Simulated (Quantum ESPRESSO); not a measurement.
Quantum ESPRESSO 7.5, DFT, PBE, plane waves, PseudoDojo 0.5 standard norm-conserving PBE (local tails restored to the Coulomb form): diamond-structure Si with 1 Ge on Si sites (Si15Ge), unrelaxed at the host's lattice constant, 16 atoms. Basis and mesh were picked for this test and aren't claimed converged.

* **cell**: 7.68, 7.68, 7.68 Å; 60, 60, 60°
* **task**: scf
* **k mesh**: 3×3×3
* **ecutwfc**: 78 Ry
* **ecutrho**: 312 Ry
* **occupations**: smearing
* **smearing**: gaussian
* **degauss**: 0.005 Ry
* **conv_thr**: 1.6e-08 Ry
* **tprnfor**: true
* **tstress**: false
* **k-point pools (-nk)**: 4
* **diagonalization**: david (default)
* **k-points computed**: 4
* **bands**: 44
* **electrons**: 74
* **G-vectors of the density**: 200833
* **FFT grid**: 90×90×90
* **symmetry operations**: 24

Settings of this run: mixing_mode = TF, mixing_beta = 0.1, mixing_ndim = 8; 8 ranks.

```tsv
SCF iteration	band solver's avg # of iterations (first pass)	estimated scf accuracy (Ry)
1	3.8	0.43674687
2	1.0	0.38828588
3	3.0	0.03039136
4	7.0	0.01413979
5	3.8	0.01066961
6	2.0	0.00064184
7	10.8	0.00076052
8	3.2	0.00083917
9	2.2	0.00170303
10	2.0	0.00309498
11	1.0	0.00377371
12	1.0	0.00330940
13	2.2	0.00071355
14	2.0	0.00022602
15	3.0	0.00000295
16	9.5	0.00000745
17	2.5	0.00000962
18	2.0	0.00001693
19	2.0	0.00000654
20	1.0	0.00000394
21	1.0	0.00000209
22	2.5	0.00000078
23	1.5	0.00000075
24	2.0	0.00000164
25	2.2	0.00000025
26	1.2	0.00000018
27	1.0	0.00000016
28	1.0	0.00000013
29	3.5	0.00000011
30	3.0	0.00000031
31	4.0	0.00000016
32	2.0	0.00000001
```

It converged after 32 SCF iterations.

Which change of one setting makes this cycle converge in far fewer steps?

Several could match; the one computed here: mixing_beta = 1 (7 SCF iterations) or mixing_beta = 0.7 (9 SCF iterations), all else kept. The other changes of this size gave: mixing_beta = 0.4 (11); mixing_beta = 0.2 (13); mixing_mode = local-TF (15); mixing_mode = plain (17). The first change moves the result by: energy under 0.001 meV/atom, forces (largest component) 0.42 meV/Å. Counts are of single runs.
